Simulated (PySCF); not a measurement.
Gas-phase reaction: 2 SbI₃ + 3 Cl₂ = Sb₂ + 6 ICl

Computed with PySCF and rigid-rotor harmonic-oscillator thermochemistry at 1 bar. † marks an energy on the PBE0/def2-TZVP geometry and frequencies. MP2 and CCSD(T) freeze the core. All species are closed-shell singlets. I, Sb: scalar-relativistic def2 core potential, no spin-orbit coupling. MP2 isn't extrapolated to the basis-set limit; its ΔH°(298 K) is 427.0 kJ in def2-SVP and 448.5 kJ in def2-TZVPP. CCSD(T) isn't extrapolated to the basis-set limit; its ΔH°(298 K) is 395.9 kJ in def2-SVP and 404.7 kJ in def2-TZVPP. The harmonic model lacks anharmonicity and excited electronic states, which grow with temperature; levels with a mode under 35 cm⁻¹ are left out. Soft modes under 120 cm⁻¹ make the harmonic entropy rough for SbI₃.

```
level                ΔE electronic, kJ  ΔH°(298 K), kJ  ΔS°(298 K), J/K  ΔG°(1800 K), kJ
-------------------  -----------------  --------------  ---------------  ---------------
BLYP/def2-TZVP†                    380             374              270              -84
CCSD(T)/def2-TZVPP†                410             405              270              -54
HF/def2-TZVP†                      419             413              270              -46
M06-2X/def2-TZVP†                  514             508              270               49
MP2/def2-SVP†                      433             427              270              -32
PBE/def2-TZVP†                     448             442              270              -16
r2SCAN/def2-TZVP†                  479             473              270               14
ωB97M-V/def2-TZVP†                 460             455              270               -4
ωB97X-V/def2-TZVP†                 468             462              270                4
```
ΔH° is lowest at BLYP/def2-TZVP† and highest at M06-2X/def2-TZVP†. No reference value is set beside these.
